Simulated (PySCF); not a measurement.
Gas-phase reaction: GeH4 + 2 GeHCl3 = 3 GeH2Cl2

Computed with PySCF (xtb for GFN2) and rigid-rotor harmonic-oscillator thermochemistry at 1 bar. † marks an energy on the PBE0/def2-TZVP geometry and frequencies; other levels use their own. 6-31G* has spherical d functions here. All species are closed-shell singlets. B3LYP is the form with VWN-RPA correlation. Ge: all electrons, no relativistic terms.

GFN2-xTB gives ΔH°(298 K) = -29 kJ.

Problem. What do HF/6-31G*, PBE/def2-SVP, B3LYP/def2-TZVP† give?

Solution. HF/6-31G*: -19 kJ; PBE/def2-SVP: 6 kJ; B3LYP/def2-TZVP†: -4 kJ. For scale, ΔH°(298 K) is -29 kJ at this level, 1 kJ at ωB97M-V/def2-TZVP†, and runs from -29 to 10 kJ over the 20 levels computed († marks an energy on the PBE0/def2-TZVP geometry).
